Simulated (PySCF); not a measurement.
Gas-phase reaction: Ga₂H₆ + 6 CH₂ = 2 Ga(CH₃)₃

Energies from PySCF, thermal terms from the rigid-rotor harmonic-oscillator model, ideal gas at 1 bar. † marks an energy on the PBE0/def2-TZVP geometry and frequencies; other levels use their own. MP2 freezes the core. 6-31G* has spherical d functions here. Open shells (unrestricted): CH₂ (multiplicity 3); the rest are closed-shell singlets. B3LYP is the form with VWN-RPA correlation. Ga: all electrons, no relativistic terms. Methyl groups turn as free rotors in Ga(CH₃)₃. Ga₂H₆: computed as isolated molecules; such fragments, hydroxides, amides, oligomers or adducts are transient or little studied in the gas. MP2 isn't extrapolated to the basis-set limit; its ΔH°(298 K) is -2476.0 kJ in def2-SVP and -2588.9 kJ in def2-TZVPP. The harmonic model lacks anharmonicity and excited electronic states, which grow with temperature; levels with a mode under 35 cm⁻¹ are left out.

```json
[
 {"level": "B3LYP/6-31G*", "ΔE electronic, kJ": "-2667", "ΔH°(298 K), kJ": "-2522", "ΔS°(298 K), J/K": "-760", "ΔG°(1400 K), kJ": "-1419"},
 {"level": "HF/6-31G*", "ΔE electronic, kJ": "-1857", "ΔH°(298 K), kJ": "-1702", "ΔS°(298 K), J/K": "-765", "ΔG°(1400 K), kJ": "-587"},
 {"level": "M06-2X/def2-TZVP†", "ΔE electronic, kJ": "-2660", "ΔH°(298 K), kJ": "-2521", "ΔS°(298 K), J/K": "-756", "ΔG°(1400 K), kJ": "-1427"},
 {"level": "MP2/def2-SVP†", "ΔE electronic, kJ": "-2615", "ΔH°(298 K), kJ": "-2476", "ΔS°(298 K), J/K": "-756", "ΔG°(1400 K), kJ": "-1382"},
 {"level": "MP2/def2-TZVPP†", "ΔE electronic, kJ": "-2728", "ΔH°(298 K), kJ": "-2589", "ΔS°(298 K), J/K": "-756", "ΔG°(1400 K), kJ": "-1495"},
 {"level": "PBE/def2-TZVP†", "ΔE electronic, kJ": "-2693", "ΔH°(298 K), kJ": "-2554", "ΔS°(298 K), J/K": "-756", "ΔG°(1400 K), kJ": "-1460"},
 {"level": "PBE0/def2-QZVP†", "ΔE electronic, kJ": "-2641", "ΔH°(298 K), kJ": "-2502", "ΔS°(298 K), J/K": "-756", "ΔG°(1400 K), kJ": "-1408"},
 {"level": "PBE0/def2-SVP†", "ΔE electronic, kJ": "-2652", "ΔH°(298 K), kJ": "-2513", "ΔS°(298 K), J/K": "-756", "ΔG°(1400 K), kJ": "-1419"},
 {"level": "PBE0/def2-TZVP", "ΔE electronic, kJ": "-2640", "ΔH°(298 K), kJ": "-2501", "ΔS°(298 K), J/K": "-756", "ΔG°(1400 K), kJ": "-1407"},
 {"level": "r2SCAN/def2-TZVP†", "ΔE electronic, kJ": "-2536", "ΔH°(298 K), kJ": "-2398", "ΔS°(298 K), J/K": "-756", "ΔG°(1400 K), kJ": "-1304"},
 {"level": "LDA/def2-TZVP†", "ΔE electronic, kJ": "-3055", "ΔH°(298 K), kJ": "-2916", "ΔS°(298 K), J/K": "-756", "ΔG°(1400 K), kJ": "-1822"}
]
```
ΔH° is lowest at LDA/def2-TZVP† and highest at HF/6-31G*. No reference value is set beside these.
